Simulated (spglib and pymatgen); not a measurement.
K$_{2}$LiBiCl$_{6}$: a form to analyse

This cell was written in a non-standard basis with a shifted origin.

```yaml
crystal:
  lattice:
    - [6.07316, -4.29644, -0.55359]
    - [-0.83798, 4.53631, 5.86249]
    - [6.13865, -5.55347, 9.92085]
  atoms:
    - { symbol: Bi, position: [0.08636, 0.20409, 0.50266] }
    - { symbol: Cl, position: [0.82984, 0.20409, 0.75918] }
    - { symbol: Cl, position: [0.31680, 0.69105, 0.75918] }
    - { symbol: Cl, position: [0.34288, 0.20409, 0.24614] }
    - { symbol: Cl, position: [0.82984, 0.69105, 0.75918] }
    - { symbol: Cl, position: [0.34288, 0.71713, 0.24614] }
    - { symbol: Cl, position: [0.85592, 0.71713, 0.24614] }
    - { symbol: K, position: [0.33636, 0.20409, 0.75266] }
    - { symbol: K, position: [0.83636, 0.20409, 0.25266] }
    - { symbol: Li, position: [0.58636, 0.20409, 0.00266] }
```

### Question
Reduce this cell to its standard setting and name the space group.

### Answer
Cubic, point group m-3m, Pearson symbol cF40; the primitive cell holds 10 atoms. Sites, in one of the equivalent choices of origin:

Space group Fm-3m (No. 225); a = b = c = 10.5498 Å, α = β = γ = 90.00°

| atom | site | symmetry | x | y | z |
|---|---|---|---|---|---|
| K | 8c | -43m | 0.2500 | 0.2500 | 0.2500 |
| Li | 4b | m-3m | 0.5000 | 0.5000 | 0.5000 |
| Bi | 4a | m-3m | 0.0000 | 0.0000 | 0.0000 |
| Cl | 24e | 4m.m | 0.0000 | 0.0000 | 0.2565 |

Coordinates from mp-1110869 of the Materials Project (computed, not measured). Worked out with spglib and pymatgen to 0.01 Å.
